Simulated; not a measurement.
A relaxation of the atoms of MoSi2 (P1, 3 atoms in the cell) with the unnamed code.

Computed with PBE, PAW files (plane waves; the unnamed code).

The change in words: atoms moved at random; scf.convergence.dr2_threshold: default (1e-07 eV) → 0.001 eV; relax: default → atoms; relax.f_tol: default → 0.03 eV/Å. Reference geometry:
```xyz
3
Lattice="-1.5967 1.5967 3.9046 1.5967 -1.5967 3.9046 1.5967 1.5967 -3.9046" Properties=species:S:1:pos:R:3 pbc="T T T"
Si     0.0000     0.0000     5.1931
Si     0.0000     0.0000     2.6161
Mo     0.0000     0.0000     0.0000
```

Reference input (self-consistent single point, DFT, PBE, plane waves, PAW files): kpoints.mp_grid.grid = 10 10 10; hamiltonian.xc = pbe; hamiltonian.pseudopotentials = {kind: paw} (the program's default PAW files); scf.occupations.method = gaussian; scf.occupations.width = 0.1 eV. This run's input differs from it in these lines:

Input for the unnamed code:
```diff
@@ -6,5 +6,5 @@
   atoms:
-    - { symbol: Si, position: [0.665000, 0.665000, 0.000000] }
-    - { symbol: Si, position: [0.335000, 0.335000, 0.000000] }
-    - { symbol: Mo, position: [0.000000, 0.000000, 0.000000] }
+    - { symbol: Si, position: [0.680537, 0.668752, 0.026629] }
+    - { symbol: Si, position: [0.320864, 0.354631, -0.009725] }
+    - { symbol: Mo, position: [-0.001400, -0.023383, -0.016904] }
 kpoints:
@@ -16,2 +16,5 @@
   occupations: { method: gaussian, width: 0.1 eV }
+  convergence: { dr2_threshold: 1.0e-03 eV }
+relax:
+  f_tol: 0.03
 output:
```

Log, with long lists cut:

```
   [... SCF lines of the steps left out ...]
relax step   1: F+E_penalty+E_count = -6228.99036453 eV  Δ(F+E_penalty+E_count) = +0.000e0 eV  max|allowed force component| = 1.307e0 eV/Å  Δτ_max = 0.0000 Å  (5 SCF iters, accepted)
relax step   2: F+E_penalty+E_count = -6229.13207382 eV  Δ(F+E_penalty+E_count) = -1.417e-1 eV  max|allowed force component| = 3.336e-1 eV/Å  Δτ_max = 0.0689 Å  (6 SCF iters, accepted)
relax step   3: F+E_penalty+E_count = -6229.14632915 eV  Δ(F+E_penalty+E_count) = -1.426e-2 eV  max|allowed force component| = 6.458e-3 eV/Å  Δτ_max = 0.0316 Å  (6 SCF iters, accepted)
Free energy (F): -6229.146329 eV
Internal energy: -6229.144844 eV  (E = F + TS)
E sigma→0 (E₀):  -6229.145587 eV
Entropy (-TS):   -0.001485 eV (-0.495 meV/atom)
Fermi energy:    16.100912 eV
--- Forces (eV/Å), atoms counted from 1 ---
  atom   1  Si     0.00216767    -0.00132859    -0.00238082
  atom   2  Si    -0.00648494     0.00376819    -0.00367647
  atom   3  Mo     0.00423505    -0.00242109     0.00604160
--- Stress (GPa, compression-positive) ---
        4.766781      -0.000051       0.005397
       -0.000051       4.766806      -0.003218
        0.005398      -0.003218       5.514831
  P = ⅓ Tr σ = 5.0161 GPa (50.161 kbar)
  The stress holds the Pulay correction. Without it, at fixed plane waves, as pw.x and ABINIT print it: P = 4.9929 GPa
--- Relaxed structure (3 steps of the walk, 3 accepted, 0 SCFs on fresh bases) ---
  F+E_penalty+E_count = -6229.14632915 eV   max|allowed force component| = 6.458e-3 eV/Å
  atoms:
    - { symbol: Si, position: [0.6651448154092042, 0.6650266401210413, -2.8737312606238122e-5] }
    - { symbol: Si, position: [0.33484350341869223, 0.3351000849673446, 6.745248797569072e-5] }
    - { symbol: Mo, position: [1.268117210362036e-5, -0.00012672508838587504, -3.8715175369451245e-5] }
```

The run converged.  The full log also holds: “iter 3 did not close the SCF: its close was put off for the readings that it lacked (scf_convergence_deferred on its scf_iter line)”. The full log also holds: “iter 4 did not close the SCF: its close was put off for the readings that it lacked (scf_convergence_deferred on its scf_iter line)”.

Summary of the result:
* **Free energy E − TS (on the zero of these files)**: -6229.1463 eV
* **Fermi level (on the code's own zero)**: 16.10 eV
* **Pressure**: 5.02 GPa
* **Largest force (vector length)**: 0.008 eV/Å
* **Relaxation steps**: 3

The starting cell has typed, rounded lattice constants, without a prior relaxation at this level. Its lattice was rescaled by a random factor within 2.5 % of one. For this run, on top of that: atoms moved at random. Spin polarisation is off. The unnamed code's pressure includes its estimate of the finite-basis (Pulay) stress.

Cost on one core of a shared machine: roughly 50 s.
